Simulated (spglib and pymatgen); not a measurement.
```cif
data_B4Co11Ho3
_chemical_formula_sum 'Ho3 Co11 B4'
_space_group_name_H-M_alt 'P6/mmm'
_space_group_IT_number 191
_space_group_name_Hall '-P 6 2'
_cell_length_a 5.03695
_cell_length_b 5.03695
_cell_length_c 9.77996
_cell_angle_alpha 90.000
_cell_angle_beta 90.000
_cell_angle_gamma 120.000
loop_
_atom_site_label
_atom_site_type_symbol
_atom_site_symmetry_multiplicity
_atom_site_Wyckoff_symbol
_atom_site_fract_x
_atom_site_fract_y
_atom_site_fract_z
_atom_site_occupancy
Ho1 Ho 1 a 0.00000 0.00000 0.00000 1
Ho2 Ho 2 e 0.00000 0.00000 0.34178 1
Co1 Co 2 c 0.33333 0.66667 0.00000 1
Co2 Co 3 g 0.50000 0.50000 0.50000 1
Co3 Co 6 i 0.50000 0.50000 0.20249 1
B1 B 4 h 0.33333 0.66667 0.34971 1
```

Task: How many optical modes are there at Γ, of which symmetry, and which show in IR and Raman spectra?

Result: Point group 6/mmm, 18 atoms in the primitive cell, 54 modes. Γ = 3A1g + 3B1g + B2g + 4E1g + 3E2g + 6A2u + 2B1u + 3B2u + 8E1u + 3E2u. Acoustic: A2u + E1u. IR active: 5A2u + 7E1u. Raman active: 3A1g + 4E1g + 3E2g. Silent: 3B1g + B2g + 2B1u + 3B2u + 3E2u. (Labels as in phonopy's character tables, standard setting.)

Task: Which tensor components does the point group allow?

Result: 
```
Item                                                                                   Result
------------------------  -------------------------------------------------------------------
Point group                                                                             6/mmm
Centre of inversion                                                                       yes
Chiral (Sohncke) group                                                                     no
Spontaneous polarisation                                                            forbidden
Dielectric tensor                                       2 independent; non-zero ε11, ε22, ε33
Piezoelectric tensor                                                                 all zero
Elastic tensor            5 independent; non-zero C11, C12, C13, C22, C23, C33, C44, C55, C66
```

(Cartesian frame: a along x, b in the xy plane; Voigt indices.)

The structure is the DFT-relaxed one (GGA, GGA+U or r2SCAN) of Materials Project entry mp-1189174. (spglib and pymatgen; tolerance 0.01 Å.)
